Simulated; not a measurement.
# Lattice dynamics of Sc2NF2 monolayer, part 2 of 2

How does Sc2NF2 monolayer vibrate, and is this structure a minimum?

DFT LDA, scalar-relativistic, plane waves, PAW.

So far. Step 4 (Relaxing to small forces for the phonons): The largest force component left is 0.13 meV/Å, within the tolerances set. Step 5 (Modes at Γ): Before it was imposed, the acoustic sum rule was missed by 9.0e-5 eV/Å². Small misses are needed for a sound result but don't prove that mesh and cutoff are converged. The lowest optical mode is real, 182 cm⁻¹.

### 6. Phonons on a q mesh

Stability and thermal properties need the whole zone. Linear response on a 4×4×1 q mesh gives force constants as far as a supercell of that size would.

The input, input.yaml:

```yaml
crystal:
  lattice:
    - [3.1204070706, 0.0, 0.0]
    - [-1.5602035353, 2.7023517933, 0.0]
    - [0.0, 0.0, 33.2]
  atoms:
    - { symbol: "N", position: [0.0, 0.0, 0.3012048193] }
    - { symbol: Sc, position: [0.3333333333, 0.6666666667, 0.3376102695] }
    - { symbol: Sc, position: [0.6666666667, 0.3333333333, 0.264799369] }
    - { symbol: F, position: [0.6666666667, 0.3333333333, 0.3725874263] }
    - { symbol: F, position: [0.3333333333, 0.6666666667, 0.2298222123] }
  periodic: [true, true, false]
kpoints:
  mp_grid: { grid: [20, 20, 1] }
hamiltonian:
  xc: lda
scf:
  occupations: { method: methfessel_paxton, width: 0.15 }
output:
  eigenvalues: true
phonons:
  method: dfpt
  qmesh: [4, 4, 1]
  temperatures: { t_max: 1000, t_step: 50 }
  qpath:
    path:
      - [0.0, 0.0, 0.0]
      - [0.5, 0.0, 0.0]
      - [0.33333333, 0.33333333, 0.0]
      - [0.0, 0.0, 0.0]
    npoints: 10
```

On the command line:

```
dft run input.yaml --threads 8 --pin off --max-ram 14336MiB --backend cpu --events-out ev --progress --plain --runs-dir out
```

Run time: 17 min. Hardware: 8 threads of Arm Neoverse V1, shared host; peak memory 5.7 GiB.

Numbers from this step:

```
sum-rule residual before enforcement                       : 2.65e-5 eV/Å²
lowest frequency on the path                               : 0 cm⁻¹
highest frequency on the path or at a solved wavevector    : 592.2 cm⁻¹
mean frequency                                             : 334.6 cm⁻¹
highest optical mode at the zone centre (no LO-TO term)    : 592.2 cm⁻¹
lowest optical zone-centre mode                            : 182.6 cm⁻¹
lowest mode on the q mesh (acoustic modes at Γ apart)      : 109.3 cm⁻¹
zero-point energy per atom                                 : 62.22 meV
heat capacity at 300 K                                     : 19.93 J/(mol atoms K)
vibrational entropy at 300 K                               : 18.04 J/(mol atoms K)
edges of the widest gap between branches, on path and mesh : 337.7, 387.6 cm⁻¹
```

Frequencies (cm⁻¹) solved at each irreducible wavevector; negative means imaginary. Frequencies by wavevector, by row:

| q in reciprocal lattice units | star | mode 1 | mode 2 | mode 3 | mode 4 | mode 13 | mode 14 | mode 15 |
| --- | --- | --- | --- | --- | --- | --- | --- | --- |
| 0 0 0 | 1 | 0 | 0 | 0 | 182.6 | 549.5 | 549.5 | 592.2 |
| 0 0.25 0 | 6 | 109.3 | 143.6 | 205.7 | 209.1 | 532.6 | 536.5 | 558.6 |
| 0 -0.5 0 | 3 | 220.5 | 226.1 | 226.4 | 230 | 527.6 | 536.3 | 571.9 |
| 0.25 0.25 0 | 6 | 203.5 | 227.7 | 239.6 | 251.5 | 517.3 | 535.5 | 549.4 |

Interpolated from a 4×4×1 q mesh. Phonon branches along the path, in cm⁻¹:

```
  point  branch 1  branch 2  branch 3  branch 4  branch 12  branch 13  branch 14  branch 15
      Γ         0         0         0       183        516        550        550        592
halfway       109       144       206       209        427        533        536        559
      M       220       226       226       230        427        528        536        572
halfway       233       233       235       243        409        526        527        560
      K       243       243       258       258        389        526        534        534
halfway       127       165       220       223        420        526        537        553
      Γ         0         0         0       183        516        550        550        592
```

Tetrahedra on a 24×24×1 mesh, mean over bins of 5 cm-1. Interpolated from a 4×4×1 q mesh. Phonon density of states against wavenumber; read off at these points:

```
wavenumber (cm⁻¹)  phonon density of states (1/cm⁻¹/cell)
                2                                  2.9e-4
               18                                 0.00183
               32                                 0.00277
               52                                 0.00379
               68                                 0.00447
               82                                 0.00518
               98                                 0.00597
              112                                 0.00686
              132                                 0.00814
              148                                 0.00922
              162                                  0.0106
              178                                  0.0126
              192                                  0.0264
              208                                  0.0312
              228                                  0.0619
              238                                  0.0885
              242                                  0.0807
              258                                  0.0557
              268                                  0.0946
              272                                  0.0778
              288                                  0.0126
              308                                   0.135
              312                                   0.195
              322                                   0.131
              338                                 0.00732
              352                                       0
              368                                       0
              388                                  0.0213
              398                                  0.0611
              402                                  0.0347
              418                                  0.0380
              432                                  0.0130
              448                                 0.00813
              462                                 0.00199
              482                                 0.00157
              498                                 0.00134
              512                                  9.4e-4
              528                                  0.0808
              538                                   0.109
              542                                  0.0353
              562                                  0.0264
              578                                 0.00599
              592                                 0.00164
```

The partial phonon density of states has structure finer than the step of the table below, so its rows give means over 20 cm⁻¹, whole bins alone (the curve runs from -10 to 620 cm⁻¹). Peaks (cm⁻¹: height): F 239.6: 0.0367, 267.3: 0.0456, 310.9: 0.0912, 398.1: 0.0261; N 532.8: 0.0855; Sc 239.6: 0.0420, 267.3: 0.0280, 310.9: 0.0648, 421.9: 0.0216.

Phonopy on the run's constants, 21x21x1 mesh, Gaussian sigma 4.5 cm-1. Interpolated from a 4×4×1 q mesh. Partial phonon density of states against wavenumber; means over each step; values in 1/cm⁻¹/cell:

```
wavenumber (cm⁻¹)        F        N       Sc
                0   1.5e-4   5.3e-5   3.4e-4
               20   5.3e-4   1.9e-4  0.00122
               40   9.2e-4   3.2e-4  0.00210
               60  0.00104   3.5e-4  0.00231
               80  0.00156   5.0e-4  0.00348
              100  0.00166   5.0e-4  0.00365
              120  0.00218   6.1e-4  0.00478
              140  0.00248   6.0e-4  0.00533
              160  0.00308   6.4e-4  0.00652
              180  0.00622   6.8e-4   0.0110
              200   0.0109   6.6e-4   0.0173
              220   0.0189   7.1e-4   0.0276
              240   0.0307   6.7e-4   0.0344
              260   0.0358   4.3e-4   0.0207
              280   0.0201   2.2e-4   0.0119
              300   0.0448   7.0e-4   0.0269
              320   0.0619  0.00103   0.0560
              340  0.00453   4.1e-5  0.00808
              360   2.3e-6        0   6.3e-6
              380  0.00445   8.6e-5  0.00347
              400   0.0212  0.00101   0.0174
              420   0.0164  0.00119   0.0175
              440  0.00665  0.00119  0.00369
              460  0.00127   4.1e-4   9.4e-4
              480   6.4e-4   2.3e-4   7.3e-4
              500   5.1e-4   4.8e-4   6.7e-4
              520   3.2e-4   0.0368  0.00218
              540   5.9e-4   0.0633  0.00584
              560   3.5e-4   0.0294  0.00271
              580   1.8e-4  0.00640  0.00112
              600   3.4e-5   5.7e-4   1.7e-4
```

Harmonic thermodynamic functions per atom, from the density of states. Interpolated from a 4×4×1 q mesh. Thermodynamic functions, by row:

```csv
T (K),F_vib (meV/atom),S (J/mol-atom/K),C_V (J/mol-atom/K)
0,62.22,0,0
100,61.29,2.981,6.664
200,54.26,10.75,15.77
300,39.23,18.04,19.93
400,17.3,24.08,21.87
500,-10.32,29.08,22.89
600,-42.71,33.31,23.48
700,-79.16,36.96,23.85
800,-119.2,40.16,24.1
900,-162.3,43.01,24.27
1000,-208.2,45.57,24.39
```

Symmetry leaves 4 wavevectors to solve. The lowest mode among them, the acoustic zeros apart, lies at q = (0, 0.25, 0) and is real, 109 cm⁻¹.

### 7. Isotope substitution

An isotope changes the mass and not the force constants, so no new electronic calculation is needed; the shifts show which modes move this element.

The same force constants with the mass of N changed from 14.007 to 15.000 u (phonopy, no LO-TO term). Both lists are sorted by frequency; levels can cross, so a row need not hold one and the same mode. Modes under 3 cm⁻¹ are left out. Isotope shifts, by row, the first 40 of 57 rows:

| q | rank | natural mass (cm⁻¹) | changed mass (cm⁻¹) |
| --- | --- | --- | --- |
| 0 0 0 | 4 | 182.6 | 182.6 |
| 0 0 0 | 5 | 182.6 | 182.6 |
| 0 0 0 | 6 | 276.4 | 276.4 |
| 0 0 0 | 7 | 310.1 | 309.8 |
| 0 0 0 | 8 | 310.1 | 309.8 |
| 0 0 0 | 9 | 313.5 | 313.5 |
| 0 0 0 | 10 | 313.5 | 313.5 |
| 0 0 0 | 11 | 450 | 446.9 |
| 0 0 0 | 12 | 515.8 | 515.8 |
| 0 0 0 | 13 | 549.5 | 533.5 |
| 0 0 0 | 14 | 549.5 | 533.5 |
| 0 0 0 | 15 | 592.2 | 578.2 |
| 0 0.25 0 | 1 | 109.3 | 109 |
| 0 0.25 0 | 2 | 143.6 | 143.3 |
| 0 0.25 0 | 3 | 205.7 | 205.7 |
| 0 0.25 0 | 4 | 209.1 | 208.9 |
| 0 0.25 0 | 5 | 246 | 245.9 |
| 0 0.25 0 | 6 | 255.2 | 255.2 |
| 0 0.25 0 | 7 | 305.4 | 305.2 |
| 0 0.25 0 | 8 | 310.2 | 310.1 |
| 0 0.25 0 | 9 | 319.4 | 319.3 |
| 0 0.25 0 | 10 | 327.3 | 327.3 |
| 0 0.25 0 | 11 | 415.5 | 413.7 |
| 0 0.25 0 | 12 | 426.7 | 426.3 |
| 0 0.25 0 | 13 | 532.6 | 517.4 |
| 0 0.25 0 | 14 | 536.5 | 520.1 |
| 0 0.25 0 | 15 | 558.6 | 542.5 |
| 0 -0.5 0 | 1 | 220.5 | 220.5 |
| 0 -0.5 0 | 2 | 226.1 | 225.9 |
| 0 -0.5 0 | 3 | 226.4 | 226 |
| 0 -0.5 0 | 4 | 230 | 230 |
| 0 -0.5 0 | 5 | 273.5 | 273.4 |
| 0 -0.5 0 | 6 | 297.4 | 297.4 |
| 0 -0.5 0 | 7 | 301.1 | 301.1 |
| 0 -0.5 0 | 8 | 308.2 | 307.9 |
| 0 -0.5 0 | 9 | 309.4 | 309.4 |
| 0 -0.5 0 | 10 | 326.8 | 326.7 |
| 0 -0.5 0 | 11 | 396.4 | 395.9 |
| 0 -0.5 0 | 12 | 426.7 | 426.7 |
| 0 -0.5 0 | 13 | 527.6 | 510.8 |

A mode of this element alone would shift by -3.37 %. The highest zone-centre frequency without the field goes from 592.2 to 578.2 cm⁻¹ (-2.4 %). The product of the frequency ratios over all optical modes at Γ is 0.912; the product rule, (m/m′)^(3k/2) (M′/M)^(3/2) with k = 1 such atoms and M the mass of the cell, gives 0.912.

### 8. Outcome

```json
{
  "space group after relaxation (within 0.01 Å)": "P-3m1",
  "area per atom": "1.69 Å²",
  "electronic character": "no gap on this mesh",
  "highest optical mode at the zone centre (no LO-TO term)": "591 cm⁻¹",
  "lowest optical zone-centre mode": "182 cm⁻¹",
  "lowest mode on the q mesh (acoustic modes at Γ apart)": "109 cm⁻¹",
  "highest frequency on the path or at a solved wavevector": "592 cm⁻¹",
  "zero-point energy per atom": "62.2 meV",
  "heat capacity at 300 K": "19.9 J/(mol atoms K)",
  "vibrational entropy at 300 K": "18.0 J/(mol atoms K)",
  "imaginary modes on the 4×4×1 q mesh": "none"
}
```

**Reading.** The structure is a minimum as far as tested: no mode is imaginary at the 4 irreducible wavevectors of the 4×4×1 mesh, and the softest away from the acoustic zeros lies at 109 cm⁻¹. The optical modes at Γ span 182 to 591 cm⁻¹. The highest mode in this list at Γ, 591.4 cm⁻¹, is mostly motion of N (72 % of the kinetic energy). On the path and the mesh, the widest gap between branches runs from 338 to 388 cm⁻¹. With no gap, or one that is small against the smearing, the frequencies hang on the k mesh and the smearing, most of all near Kohn anomalies. The phonon runs are without spin polarisation, although the cell has an odd electron count. In a sheet or slab the interpolated bending branch near Γ is rough, since the rotational sum rule isn't imposed. The starting cell was built on a prototype and not taken from a measurement. These are harmonic frequencies at zero temperature: anharmonic shifts, linewidths and thermal expansion are left out.

[Logs are printed without paths, hosts, clocks, repeated set-up lines and the standing remarks that a program may print on its own settings, such as how far it seeks lower states.]

[Hosts, paths, dates, database ids (printed as entryN), source tags and the programs' standing remarks are cut or masked in the printed files.]
